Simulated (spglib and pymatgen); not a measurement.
Here is the system:

```yaml
crystal:
  lattice:
    - [5.00482, 0.00000, 0.00000]
    - [0.00000, 5.00482, 0.00000]
    - [0.00000, 0.00000, 5.00482]
  atoms:
    - { symbol: Sr, position: [0.00000, 0.00000, 0.00000] }
    - { symbol: Pb, position: [0.00000, 0.50000, 0.50000] }
    - { symbol: Pb, position: [0.50000, 0.00000, 0.50000] }
    - { symbol: Pb, position: [0.50000, 0.50000, 0.00000] }
```

Task: Find the space group, the conventional cell and the occupied Wyckoff positions.

Result: Cubic, point group m-3m, Pearson symbol cP4, Cu3Au type structure; the primitive cell holds 4 atoms. Sites, in one of the equivalent choices of origin:

Space group Pm-3m (No. 221); a = b = c = 5.005 Å, α = β = γ = 90.00°

| atom | site | symmetry | x | y | z |
|---|---|---|---|---|---|
| Sr | 1a | m-3m | 0.0000 | 0.0000 | 0.0000 |
| Pb | 3c | 4/mm.m | 0.0000 | 0.5000 | 0.5000 |

The structure is the DFT-relaxed one (GGA, GGA+U or r2SCAN) of Materials Project entry mp-21162. By spglib and pymatgen, symprec 0.01 Å.
